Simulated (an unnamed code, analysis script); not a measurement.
# GdSF: magnetic anisotropy by several levels, part 2 of 2

Which way do the moments of GdSF point, and how firm is the answer?

unnamed code; LDA with U = 6 eV on Gd f (ortho-atomic projectors), PAW set soft_1 (files made for PBE).

So far, largest orbital moment of the d or f shell (μB): step 3 (moments along [001], mesh 4×4×2) 0.0280.

## 4. Moments along [100], mesh 4×4×2

Level of this step: unnamed-code DFT on spinors with self-consistent spin-orbit coupling, moments typed along an axis; LDA+U, PAW set soft_1; PAW set soft_1 (unnamed code).

input.yaml reads:

```yaml
crystal:
  lattice:
    - [3.8297, 0.0, 0.0]
    - [0.0, 3.8297, 0.0]
    - [0.0, 0.0, 6.8529]
  atoms:
    - { symbol: Gd, position: [0.5, 0.0, 0.2295], spin: 6.92, spin_axis: [1.0, 0.0, 0.0] }
    - { symbol: Gd, position: [0.0, 0.5, 0.7705], spin: 6.92, spin_axis: [1.0, 0.0, 0.0] }
    - { symbol: S, position: [0.5, 0.0, 0.645] }
    - { symbol: S, position: [0.0, 0.5, 0.355] }
    - { symbol: F, position: [0.0, 0.0, 0.0] }
    - { symbol: F, position: [0.5, 0.5, 0.0] }
kpoints:
  mp_grid: { grid: [4, 4, 2] }
hamiltonian:
  xc: lda
  hubbard:
    projectors: ortho-atomic
    sites: [{ species: Gd, l: f, u_eff: 6.0 }]
  pseudopotentials: { kind: paw_fr, paw: { folder: soft_1 }, xc_functional: pbe }
scf:
  occupations: { method: fermi_dirac, width: 0.05 }
  max_iter: 120
  convergence: { dr2_threshold: 1.0e-08 }
basis:
  ecutwfc: 420.0
magnetization:
  noncollinear: true
  spin_orbit: true
output:
  hubbard: { sites: [{ species: Gd, l: f }] }
```

On the command line:

```bash
$ dft run input.yaml --threads 1 --pin off --max-ram 2048MiB --backend cpu --events-out ev --progress --plain --runs-dir out
```

Numbers of over 12 decimals in the logs are rounded to 6 here.

The program printed:

```text
[...]
Crystal: 6 atoms, lattice volume = 100.509 Å³
Basis set: ecut = 420 eV, 1951 PW (Γ)
Bands: 76, of which v1, the nominal top of the filled ones, is band 62 counted from 1 (61 counted from 0)
Symmetry: 4 space group operations + 4 with time reversal
[...]
k-points: 18 of 32
Projection manifold: j_resolved (fully-relativistic pseudo-atomic orbitals)
[...]
Occupation matrices written to <dir>
--- Occupation matrices: 2 shells (run DFT+U table (ortho-atomic); ε = 2.35e-3) ---
  Gd0 f_4F: site group C4v (4mm)
  Gd0 f_4F spinor Tr n = 7.0467  λ = 0.004 0.004 0.008 0.008 0.010 0.010 0.011 0.999 0.999 0.999 0.999 0.999 0.999 0.999  [2× yz2 0.32 E1/2(0.51) | 5× xyz 0.20 E3/2(0.59) | 7× yz2 0.14 E3/2(0.58)]
  Gd1 f_4F: site group C4v (4mm)
[...]
[key lines of the parts left out:]
SCF converged after 19 iterations (16 of them on 76 bands)
Magnetization: |M| = 13.8889 μB,  M = (+13.8889, -0.0000, -0.0000) μB
Free energy (F): -21612.843747 eV
Fermi energy:    11.287238 eV
```

Elapsed: 2.3 min, on 1 thread of Intel Xeon Platinum 8488C (Sapphire Rapids), shared host; peak memory 0.87 GiB.

It ends ferromagnetic, with 6.86 μB on the largest site, 0.119 meV from the first direction. The orbital moment of Gd no. 1 has a size of 0.028 μB.

## 5. Moments along [110], mesh 4×4×2

input.yaml: that of step 4 with these lines changed.

```diff
@@ -6,4 +6,4 @@
   atoms:
-    - { symbol: Gd, position: [0.5, 0.0, 0.2295], spin: 6.92, spin_axis: [1.0, 0.0, 0.0] }
-    - { symbol: Gd, position: [0.0, 0.5, 0.7705], spin: 6.92, spin_axis: [1.0, 0.0, 0.0] }
+    - { symbol: Gd, position: [0.5, 0.0, 0.2295], spin: 6.92, spin_axis: [0.707107, 0.707107, 0.0] }
+    - { symbol: Gd, position: [0.0, 0.5, 0.7705], spin: 6.92, spin_axis: [0.707107, 0.707107, 0.0] }
     - { symbol: S, position: [0.5, 0.0, 0.645] }
```

The program printed:

```text
[...]
Crystal: 6 atoms, lattice volume = 100.509 Å³
Basis set: ecut = 420 eV, 1951 PW (Γ)
Bands: 76, of which v1, the nominal top of the filled ones, is band 62 counted from 1 (61 counted from 0)
Symmetry: 4 space group operations + 4 with time reversal
[...]
k-points: 14 of 32
Projection manifold: j_resolved (fully-relativistic pseudo-atomic orbitals)
[...]
k-point 2: bands = [... 58 lower, 9.8544, 9.8865, 10.4905, 10.5141, 13.3305, 13.6133, 13.8673, 14.1042, ... 20 higher]
  k-point 13: bands = [... 58 lower, 9.6242, 9.6312, 9.7531, 9.7576, 14.1238, 14.2125, 14.2911, 14.3095, ... 20 higher]
Occupation matrices written to <dir>
--- Occupation matrices: 2 shells (run DFT+U table (ortho-atomic); ε = 2.06e-3) ---
  Gd0 f_4F: site group C4v (4mm)
[...]
Gd1 f_4F: site group C4v (4mm)
[...]
[key lines of the parts left out:]
SCF converged after 19 iterations (16 of them on 76 bands)
Magnetization: |M| = 13.8889 μB,  M = (+9.8209, +9.8209, -0.0000) μB
Free energy (F): -21612.843750 eV
Fermi energy:    11.287238 eV
```

The job ended after 1.9 min (1 thread; peak memory 0.83 GiB).

It ends ferromagnetic, with 6.86 μB on the largest site, 0.115 meV from the first direction. The orbital moment of Gd no. 1 has a size of 0.028 μB.

## 6. Moments along [001], mesh 5×5×3

The anisotropy is a small difference of large sums over k, so the mesh is changed to 5×5×3.

input.yaml, the sections that differ from step 5:

```yaml
crystal:
  lattice:
    - [3.8297, 0.0, 0.0]
    - [0.0, 3.8297, 0.0]
    - [0.0, 0.0, 6.8529]
  atoms:
    - { symbol: Gd, position: [0.5, 0.0, 0.2295], spin: 6.92, spin_axis: [0.0, 0.0, 1.0] }
    - { symbol: Gd, position: [0.0, 0.5, 0.7705], spin: 6.92, spin_axis: [0.0, 0.0, 1.0] }
    - { symbol: S, position: [0.5, 0.0, 0.645] }
    - { symbol: S, position: [0.0, 0.5, 0.355] }
    - { symbol: F, position: [0.0, 0.0, 0.0] }
    - { symbol: F, position: [0.5, 0.5, 0.0] }
kpoints:
  mp_grid: { grid: [5, 5, 3] }
# hamiltonian, scf, basis, magnetization, output: as in step 5
```

The program printed:

```text
[...]
Crystal: 6 atoms, lattice volume = 100.509 Å³
Basis set: ecut = 420 eV, 1951 PW (Γ)
Bands: 76, of which v1, the nominal top of the filled ones, is band 62 counted from 1 (61 counted from 0)
Symmetry: 8 space group operations + 8 with time reversal
[...]
k-points: 12 of 75 (time reversal used)
Projection manifold: j_resolved (fully-relativistic pseudo-atomic orbitals)
[...]
k-point 2: bands = [... 58 lower, 10.1054, 10.1160, 10.5421, 10.5556, 12.8195, 13.1696, 13.8589, 13.9873, ... 20 higher]
  k-point 11: bands = [... 58 lower, 9.4093, 9.4948, 9.6679, 9.7849, 14.1716, 14.1736, 14.3203, 14.3277, ... 20 higher]
Occupation matrices written to <dir>
--- Occupation matrices: 2 shells (run DFT+U table (ortho-atomic); ε = 1.72e-3) ---
  Gd0 f_4F: site group C4v (4mm)
[...]
Gd1 f_4F: site group C4v (4mm)
[...]
[key lines of the parts left out:]
SCF converged after 19 iterations (16 of them on 76 bands)
Magnetization: |M| = 13.8888 μB,  M = (+0.0000, +0.0000, +13.8888) μB
Free energy (F): -21612.855471 eV
Fermi energy:    11.290532 eV
```

Wall time 99 s (1 thread); peak memory 0.74 GiB.

It ends ferromagnetic, with 6.86 μB on the largest site. The orbital moment of Gd no. 1 has a size of 0.028 μB.

## 7. Force theorem on 5×5×3

The force theorem adds spin–orbit coupling to the states of one collinear run, with charge and longitudinal magnetisation frozen, and gives all directions at once.

input.yaml reads:

```yaml
crystal:
  lattice:
    - [3.8297, 0.0, 0.0]
    - [0.0, 3.8297, 0.0]
    - [0.0, 0.0, 6.8529]
  atoms:
    - { symbol: Gd, position: [0.5, 0.0, 0.2295], spin: 6.92 }
    - { symbol: Gd, position: [0.0, 0.5, 0.7705], spin: 6.92 }
    - { symbol: S, position: [0.5, 0.0, 0.645] }
    - { symbol: S, position: [0.0, 0.5, 0.355] }
    - { symbol: F, position: [0.0, 0.0, 0.0] }
    - { symbol: F, position: [0.5, 0.5, 0.0] }
magnetization:
  spin_polarized: true
kpoints:
  mp_grid: { grid: [5, 5, 3] }
hamiltonian:
  xc: lda
  hubbard:
    projectors: ortho-atomic
    sites: [{ species: Gd, l: f, u_eff: 6.0 }]
  pseudopotentials: { kind: paw, paw: { folder: soft_1 }, xc_functional: pbe }
scf:
  occupations: { method: fermi_dirac, width: 0.05 }
  max_iter: 120
  convergence: { dr2_threshold: 1.0e-08 }
basis:
  ecutwfc: 420.0
output:
  eigenstates:
    nscf_kmesh: { grid: [5, 5, 3] }
    top_band: c57
    magnetocrystalline_anisotropy:
      directions:
        - [0.0, 0.0, 1.0]
        - [1.0, 0.0, 0.0]
        - [0.707107, 0.707107, 0.0]
        - [0.707107, 0.0, 0.707107]
checkpoint:
  read: start
```

The program printed:

```text
Warning: checkpoint.read: spin seed differs: saved <digest>, current <digest>; the loaded state replaces the seed-built initial guess (but the starting_ns of a DFT+U solve that opens without the state's occupation matrices), so the run may converge into the producing seed's basin, or, where the symmetry group that follows from this deck's starting moments and starting_ns does not hold the saved magnetisation, lose th [...]
[...]
Crystal: 6 atoms, lattice volume = 100.509 Å³
Basis set: ecut = 420 eV, 1951 PW (Γ)
Bands: 46, of which v1, the nominal top of the filled ones, is band 31 counted from 1 (30 counted from 0)
Symmetry: 16 space group operations
[...]
k-points: 12 of 75
[...]
Stability of the state it starts from, as read at its close in the collinear treatment: not read negative (Ritz values of 1 − χ₀K, real part plus size of imaginary part, from 0.93 to 1.0, by its mixing steps under the symmetry group of the SCF that read it); its run was given moments
[...]
SCF iter   3: F=-21593.350365 eV  HF=-21593.350365 eV  |F-HF|=7.28e-11  |Δ(HF+E_count)|=  9.46e-11  Δρ=2.23e-7 (↑2.23e-7 ↓2.08e-7)  dr2=2.05e-10  dr2_m=3.01e-12  M=14.000 μB ∫|m|=14.301 μB  ethr=1.16e-12  ⟨swp⟩=1.0  Hψ=3048  notcnv=0
SCF 1 converged in 3 iterations: F = -21593.350365 eV  dr2 = 2.05e-10
[...]
NSCF: frozen V_eff on 12 k-points
Magnetocrystalline anisotropy: 0 of 12 k-points coupled
Magnetocrystalline anisotropy: 12 of 12 k-points coupled
WARN: output.eigenstates.magnetocrystalline_anisotropy: its error can be most of it. The directions' energies differ by 1.11e-4 eV, and taking the induced magnetisation to first order in the spin–orbit coupling leaves an estimated error of 4.15e-4 eV. Compare self-consistent runs with magnetization.spin_orbit
SCF converged after 3 iterations
Magnetization: 14.0000 μB (38.0000 up, 24.0000 down)
Absolute magnetization: 14.3013 μB (∫|ρ↑−ρ↓|, with the PAW one-centre terms)
[...]
Per-site moments (μB) at R_I (Å): [(6.921090, 1.022148), (6.921090, 1.022148), (-0.055426, 1.172035), (-0.055426, 1.172035), (-0.00970418, 1.022148), (-0.00970418, 1.022148)]
Free energy (F): -21593.350365 eV
[...]
Internal energy: -21593.350358 eV  (E = F + TS)
E sigma→0 (E₀):  -21593.350362 eV
Entropy (-TS):   -0.000008 eV (-0.001 meV/atom)
Fermi energy:    11.270583 eV
[...]
--- Band table (eV; the first three rows and the last of 24) ---
  k-point 0 ↑: bands = [... 27 lower, 4.6401, 5.1295, 5.1487, 6.2942, 6.2942, 7.7876, 9.1336, 9.1336, ... 11 higher]
  k-point 1 ↑: bands = [... 27 lower, 4.6530, 4.8874, 5.1333, 6.2718, 6.2718, 8.0733, 9.1935, 9.1935, ... 11 higher]
  k-point 2 ↑: bands = [... 27 lower, 4.7661, 5.0301, 5.1502, 6.0820, 6.1084, 8.1065, 8.4220, 8.9781, ... 11 higher]
  k-point 11 ↓: bands = [... 27 lower, 14.3721, 14.3812, 14.3917, 14.4023, 14.4258, 14.4365, 14.4395, 14.4456, ... 11 higher]
Occupation matrices written to <dir>
```

It took 31 s on 1 thread; peak memory 0.46 GiB.

magnetocrystalline_anisotropy.tsv:

```text
# direction_x	direction_y	direction_z	energy_mev	energy_tetrahedra_mev	beyond_first_order_mev	atom_0_mev	atom_1_mev	atom_2_mev	atom_3_mev	atom_4_mev	atom_5_mev	orbital_0_along_direction_mub	orbital_1_along_direction_mub	orbital_2_along_direction_mub	orbital_3_along_direction_mub	orbital_4_along_direction_mub	orbital_5_along_direction_mub
# format = dft-magnetocrystalline-anisotropy/3
# nscf_kmesh_grid = 5 5 3
# nscf_kmesh_shift = 0 0 0
# n_bands = 88
# occupation_method = fermi_dirac
# smearing_width_ev = 0.05
# xc_rung = lda
# a1_ang = 3.8297 0 0
# a2_ang = 0 3.8297 0
# a3_ang = 0 0 6.8529
# atom = 0 Gd 0.5 0 0.2295
# atom = 1 Gd 0 0.5 0.7705
# atom = 2 S 0.5 0 0.645
# atom = 3 S 0 0.5 0.355
# atom = 4 F 0 0 0
# atom = 5 F 0.5 0.5 0
# kernel_functional = own
# kernel_scale = 1.01524
# goldstone_residual = 0.01177
# bands_end_over_fermi_ev = 27.5401
# easy_direction_run = 0
# easy_direction_tetrahedra = 0
0	0	1	0	0	0.41485	0	0	0	0	0	0	0.0178764	0.0178764	-0.00103369	-0.00103369	-7.69735e-05	-7.69735e-05
1	0	0	0.11056	0.110584	0.399523	0.0460404	0.0460404	0.00621865	0.00621865	-0.000929823	-0.000929823	0.0187378	0.0187378	-0.000394122	-0.000394122	-8.7341e-05	-8.7341e-05
0.707107	0.707107	0	0.107782	0.107807	0.398926	0.0451467	0.0451467	0.0058222	0.0058222	-0.000905674	-0.000905674	0.0187519	0.0187519	-0.000388632	-0.000388632	-8.749e-05	-8.749e-05
0.707107	0	0.707107	0.0557236	0.0557349	0.387375	0.0233992	0.0233992	0.00314591	0.00314591	-0.000529136	-0.000529136	0.0183034	0.0183034	-0.000715042	-0.000715042	-8.17988e-05	-8.17988e-05
```

The spin–orbit runs not shown (4) differ from those above in the direction alone.

## 8. Levels side by side

Directions (Cartesian, up to a sign that does not matter): [001] = (0, 0, 1); [100] = (1, 0, 0); [110] = (0.707, 0.707, 0); 45 degrees from [001] = (0.707, 0, 0.707).

Energies by direction:

```csv
method,basis,mesh,smearing (eV),E [001] (meV/cell),E [100] (meV/cell),E [110] (meV/cell),E 45 degrees from [001] (meV/cell),cost of the runs that converged (core minutes)
self-consistent,PAW set soft_1,4x4x2,0.05,0,0.1185,0.1152,0.0604,8.598
self-consistent,PAW set soft_1,5x5x3,0.05,0,0.1021,0.0988,0.052,10.02
force theorem,PAW set soft_1,5x5x3,0.05,0,0.1106,0.1078,0.0557,0.5247
```

Atoms are numbered from 1 in the order of the input (the log counts from 0); those that repeat these sizes, with either sign, are left out. Spin and orbital moments of the d and f shells:

```csv
method,basis,mesh,direction,atom,shell spin along it (μB),orbital moment along it (μB)
self-consistent,PAW set soft_1,4x4x2,[001],Gd no. 1,6.888,0.028
self-consistent,PAW set soft_1,4x4x2,[100],Gd no. 1,6.888,0.0278
self-consistent,PAW set soft_1,4x4x2,[110],Gd no. 1,6.888,0.0278
self-consistent,PAW set soft_1,4x4x2,45 degrees from [001],Gd no. 1,6.888,0.0279
self-consistent,PAW set soft_1,5x5x3,[001],Gd no. 1,6.888,0.0279
self-consistent,PAW set soft_1,5x5x3,[100],Gd no. 1,6.888,0.0278
self-consistent,PAW set soft_1,5x5x3,[110],Gd no. 1,6.888,0.0278
self-consistent,PAW set soft_1,5x5x3,45 degrees from [001],Gd no. 1,6.888,0.0278
```

## 9. Results

* easy direction among those tried, spin–orbit part: [001]
* hardest less easiest direction, mesh 5x5x3: 0.102 meV a cell of 6 atoms
* orbital moment of Gd no. 1 along its axis, moments [001]: 0.0279 μB

**Reading.** The easy direction among those tried is [001], by 0.102 meV a cell against the hardest one tried, on the mesh 5x5x3. All levels agree on the spin–orbit part's easy direction. E([100]) − E([001]) runs from 0.102 to 0.118 meV over the levels, while their cost spans 0.52 to 10 core minutes. On the mesh 5x5x3 the force theorem gives 0.111 meV for E([100]) − E([001]) where self-consistent runs give 0.102, at 0.052 times their cost. The program marks its force-theorem result as in doubt. On Gd no. 1 the orbital moment's part along the typed axis, for moments [001], is parallel to the spin, 0.41 % of it. Under a U each direction can settle in its own orbital filling, and a small difference of fillings would enter these energies unseen. Magnetic dipole terms are not in these energies. Point dipoles of the size of the site spins, for a spherical sample, add -0.049 meV for «[100]», -0.049 meV for «[110]» and -0.025 meV for «45 degrees from [001]» against «[001]», which leaves the lowest direction as it is. All of this holds for the ferromagnetic order, the only one run; whether the real compound orders so, or at all, is not tested, and the easy axis hangs on it.

[Logs and program files are shortened in this print: banners, set-up blocks, solver, clock and traceback lines can be left out without a mark of their own.]

[Logs are printed without paths, hosts, clocks, repeated set-up lines and the standing remarks that a program may print on its own settings, such as how far it seeks lower states.]

[Hosts, paths, dates, database ids (printed as entryN), source tags and the programs' standing remarks are cut or masked in the printed files.]
